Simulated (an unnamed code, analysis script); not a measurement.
# From E(q) to J by hand: a MnS2 monolayer

Spin spirals of a MnS2 monolayer were computed at several wavevectors. Derive the leading couplings by hand from a few of them, and predict one that is withheld.

Main program and level: unnamed code; PBE with U = 2 eV on Mn d (ortho-atomic projectors), PAW set soft_1.

## (1) The structure

The cell holds 3 atoms: 1 Mn and 2 S. Its edges and angles: a = 3.362 Å, b = 3.362 Å, c = 17.614 Å, α = 90.0°, β = 90.0°, γ = 120.0°. It derives from MnS2. One layer cut from the bulk crystal, 15 Å of vacuum. Vacuum lies along c.

The parent crystal comes from the Materials Project, a database of computed structures, and the real compound may take another structure.

## (2) One of the runs

File input.yaml:

```yaml
crystal:
  lattice:
    - [3.362158, 0.0, 0.0]
    - [-1.681079, 2.911714, 0.0]
    - [0.0, 0.0, 17.614128]
  atoms:
    - { symbol: Mn, position: [0.0, 0.0, 0.5], spin: 3.1, spin_axis: [0.707107, 0.0, 0.707107] }
    - { symbol: S, position: [0.3333333333, 0.6666666667, 0.5754151645] }
    - { symbol: S, position: [0.6666666667, 0.3333333333, 0.4245848355] }
kpoints:
  mp_grid: { grid: [12, 12, 1] }
hamiltonian:
  xc: pbe
  hubbard:
    projectors: ortho-atomic
    sites: [{ species: Mn, l: d, u_eff: 2.0 }]
  pseudopotentials: { kind: paw, paw: { folder: soft_1 } }
scf:
  occupations: { method: fermi_dirac, width: 0.02 }
  max_iter: 120
  convergence: { dr2_threshold: 1.0e-08 }
basis:
  ecutwfc: 420.0
magnetization:
  noncollinear: true
  spin_spiral: { q: [0.5, 0.16666667, 0.0] }
  spin_locking: { lock_directions: true }
checkpoint:
  read: start
```

Command:

```bash
> dft run input.yaml --threads 2 --pin off --max-ram 8192MiB --backend cpu --events-out ev --progress --plain --runs-dir out
```

Numbers of over 12 decimals in the logs are rounded to 6 here.

The log of the run:

```text
[...]
E_vhub       = -3.076333  (the Hubbard potential's part of the band-sum identity)
  E_paw        = -2541.952214  (= ΣΔE_a)
  E_vpaw       = -364.137214  (= ΣTr[D̂ρ^β])
  E_aug_tail   = 0.000102  (compensation charges beyond the density's cutoff)
  E_constr_dc  = 0.000062  (∫m·b dr)
  E_ewald      = 4297.164911
  E_smearing   = -0.000043  (= −TS)
  E_closure    = -0.000000  (closes the sum)
  E_penalty    = 0.000031  (constraint; not in F)
  Σ components = -5703.384204   (vs F -5703.384204, Δ=0.00e0)
[key lines of the parts left out:]
SCF converged after 13 iterations
Magnetization: |M| = 2.9312 μB,  M = (+2.0562, +0.0000, +2.0890) μB
Free energy (F): -5703.384204 eV
Fermi energy:    -1.288869 eV
```

Elapsed: 2.7 min, on 2 threads of Arm Neoverse V2, shared host; peak memory 2.3 GiB; 5.3 min of CPU time.

## (3) The energies

All runs are this input with another q; energies count from q = 0, for the one Mn atom of the cell, with the moments at 45° to the axis. The moment in the atom's sphere stays within 3 % of 3.10 μB.

| q (reciprocal lattice) | E(q) − E(0) (meV) |
| --- | --- |
| (0.167, 0, 0) | 0.17 |
| (0.333, 0, 0) | 12.25 |
| (0.5, 0, 0) | ? |
| (0.5, 0.167, 0) | 17.00 |
| (0.333, 0.333, 0) | 16.27 |
| (0.167, 0.167, 0) | 6.17 |

Wanted: the energy at q = (0.5, 0, 0).

## (4) The model

With E = −Σ J_ij e_i·e_j over ordered pairs of unit vectors, a spiral of cone angle θ has e_i·e_j = cos²θ + sin²θ cos(2π q·n) for atoms a lattice vector n apart. So E(q) − E(0) = sin²θ Σ_shells J_s c_s(q), with c_s(q) = Σ_n [1 − cos(2π q·n)] over the vectors of shell s, and sin²θ = 0.500.

The nearest 3 shells of Mn: 6 atoms at 3.36 Å, 6 atoms at 5.82 Å and 6 atoms at 6.72 Å.

| q | c_1 | c_2 | c_3 |
| --- | --- | --- | --- |
| (0.167, 0, 0) | 2 | 5 | 6 |
| (0.333, 0, 0) | 6 | 9 | 6 |
| (0.5, 0, 0) | 8 | 8 | 0 |
| (0.5, 0.167, 0) | 8 | 5 | 6 |
| (0.333, 0.333, 0) | 9 | 0 | 9 |
| (0.167, 0.167, 0) | 5 | 8 | 9 |

## (5) Solving for the couplings

3 wavevectors fix 3 couplings:

- 1 J_1 + 2.5 J_2 + 3 J_3 = 0.17 meV, at q = (0.167, 0, 0)
- 3 J_1 + 4.5 J_2 + 3 J_3 = 12.25 meV, at q = (0.333, 0, 0)
- 4.5 J_1 + 0 J_2 + 4.5 J_3 = 16.27 meV, at q = (0.333, 0.333, 0)

The solution is J_1 = 5.73 meV, J_2 = 0.312 meV and J_3 = -2.11 meV. The other points test it:

| q | from the model (meV) | computed (meV) |
| --- | --- | --- |
| (0.5, 0.167, 0) | 17.35 | 17.00 |
| (0.167, 0.167, 0) | 6.06 | 6.17 |

At the withheld point, 4 × (5.73) + 4 × (0.312) + 0 × (-2.11) = 24.2 meV.

## (6) An ordering temperature

In mean field, classical unit spins order at k_BT = (2/3) J(q*), where J(q) = J(0) − Σ J_s c_s(q) and q* makes it largest. Here J(0) = 6 × (5.73) + 6 × (0.312) + 6 × (-2.11) = 23.6 meV. On a grid of twelfths the sum Σ J_s c_s is lowest, -0.677 meV, at q* = (0, 0.083, 0) (or a point equivalent to it), so J(q*) = 24.24 meV. T = 2 × 24.24 / (3 × 0.08617) = 188 K.

## (7) Outcome

```
predicted at the withheld point : 24.2 meV
computed there                  : 23.9 meV
J_1                             : 5.73 meV
J_2                             : 0.312 meV
J_3                             : -2.11 meV
mean-field temperature by hand  : 188 K
```

In words: The model predicts 24.2 meV at the withheld point, and the run gave 23.9 meV, a miss of 0.89 % of the energy range. The points that fix the couplings were chosen among well-conditioned sets, weighing the miss at the visible test points against simple coefficients; there 3 shells miss by up to 0.35 meV, 1.5 % of the range. No spiral was computed at q*, so the order and the temperature extrapolate the model. A least-squares fit of 3 shells to the points with a result, r.m.s. miss 0.11 meV, gives J_1 = 5.66, J_2 = 0.313 and J_3 = -2.07 meV and 186 K. In a sheet or chain isotropic couplings give no order above 0 K, so this temperature is only a scale. No spin–orbit coupling is included.

[Logs and program files are shortened in this print: banners, set-up blocks, solver, clock and traceback lines can be left out without a mark of their own.]

[Logs are printed without paths, hosts, clocks, repeated set-up lines and the standing remarks that a program may print on its own settings, such as how far it seeks lower states.]

[Hosts, paths, dates, database ids (printed as entryN), source tags and the programs' standing remarks are cut or masked in the printed files.]
